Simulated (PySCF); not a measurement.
Gas-phase reaction: 2 BCl3 + 3 O + 3 H2O → 2 B(OH)3 + 3 Cl2

Computed with PySCF (xtb for GFN2) and rigid-rotor harmonic-oscillator thermochemistry at 1 bar. † marks an energy on the PBE0/def2-TZVP geometry and frequencies; other levels use their own. CCSD(T) freezes the core. Open shells (unrestricted): O (multiplicity 3); the rest are closed-shell singlets. GFN2 has no spin-polarisation term. Spin-orbit splitting is ignored; it lowers the true energy and changes the entropy of O. CCSD(T) isn't extrapolated to the basis-set limit.

CCSD(T)/def2-SVP† gives ΔH°(298 K) = -1035 kJ.

Q: What do PBE/def2-TZVP†, GFN2-xTB, ωB97M-V/def2-TZVP† give?

A: PBE/def2-TZVP†: -1305 kJ; GFN2-xTB: -2501 kJ; ωB97M-V/def2-TZVP†: -1228 kJ. For scale, ΔH°(298 K) is -1035 kJ at this level, -1228 kJ at ωB97M-V/def2-TZVP†, and runs from -2501 to -508 kJ over the 20 levels computed.
